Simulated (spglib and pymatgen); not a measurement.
```cif
data_As2BaCu6
_chemical_formula_sum 'Ba1 Cu6 As2'
_space_group_name_H-M_alt 'P4/mmm'
_space_group_IT_number 123
_space_group_name_Hall '-P 4 2'
_cell_length_a 4.16464
_cell_length_b 4.16464
_cell_length_c 8.76893
_cell_angle_alpha 90.000
_cell_angle_beta 90.000
_cell_angle_gamma 90.000
loop_
_atom_site_label
_atom_site_type_symbol
_atom_site_symmetry_multiplicity
_atom_site_Wyckoff_symbol
_atom_site_fract_x
_atom_site_fract_y
_atom_site_fract_z
_atom_site_occupancy
Ba1 Ba 1 a 0.00000 0.00000 0.00000 1
Cu1 Cu 4 i 0.00000 0.50000 0.34139 1
Cu2 Cu 1 d 0.50000 0.50000 0.50000 1
Cu3 Cu 1 b 0.00000 0.00000 0.50000 1
As1 As 2 h 0.50000 0.50000 0.20245 1
```

Question: Which lines does a powder of this crystal give with Mo Kα radiation (λ = 0.71073 Å)?

Answer: Simulated powder pattern, Mo Kα, λ = 0.71073 Å (kinematic, ideal powder, no thermal factors, no anomalous dispersion; the 30 strongest lines at most, above 1 %, up to 2θ = 45°):

| 2θ (°) | I/Imax (%) | hkl |
|---|---|---|
| 4.65 | 38 | (001) |
| 10.84 | 14 | (101) |
| 13.52 | 73 | (102) |
| 13.86 | 11 | (110) |
| 13.97 | 5.4 | (003) |
| 14.63 | 32 | (111) |
| 16.72 | 41 | (112) |
| 17.08 | 38 | (103) |
| 19.65 | 100 | (200) |
| 19.73 | 65 | (113) |
| 23.32 | 64 | (114) |
| 23.93 | 31 | (212) |
| 26.15 | 23 | (213) |
| 27.28 | 7.9 | (115) |
| 27.93 | 35 | (220) |
| 28.15 | 11 | (006) |
| 31.15 | 7.1 | (302) |
| 31.67 | 7.1 | (311) |
| 32.73 | 10 | (312) |
| 32.93 | 5.6 | (303) |
| 34.43 | 21 | (313) |
| 34.46 | 5.4 | (107) |
| 34.56 | 22 | (206) |
| 36.70 | 29 | (314) |
| 37.10 | 8.0 | (322) |
| 38.64 | 6.6 | (323) |
| 39.91 | 10 | (400) |
| 39.98 | 6.5 | (217) |
| 40.07 | 13 | (226) |
| 44.87 | 13 | (420) |

Structure: Materials Project mp-505215, relaxed with DFT. Analysis: spglib and pymatgen, 0.01 Å.
